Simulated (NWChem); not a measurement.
System: CH$_{4}$S$_{2}$Se; SMILES CS[Se]S

```xyz
8

Se     0.7474    -0.3876    -0.1433
S     -0.9426    -1.8055     0.0836
H     -0.7162    -2.1427     1.3753
S     -0.0093     1.5229     0.6186
C     -0.9832     2.1556    -0.7721
H     -0.3647     2.2804    -1.6710
H     -1.3665     3.1372    -0.4536
H     -1.8327     1.4903    -0.9803
```
Atoms are numbered in this order, from 1.

Computed with NWChem. Pople sets run with spherical d functions. Structure relaxed at the PBE0/def2-SVP level. Level B3LYP/6-31G*: energy and gradient on several grids; changes count from the extra-fine grid, which is no exact limit either.

Q: Which is the coarsest grid (fine; xfine; xcoarse; coarse; medium) from which on the energy stays within 50 μHa and each gradient component within 100 μHa/bohr of xfine?

A: medium.
```csv
grid,size of the energy change (μHa),largest change of a gradient component (μHa/bohr)
xcoarse,600,2000
coarse,20,200
medium,< 10,50
fine,< 10,< 30
xfine,< 10,< 30
```
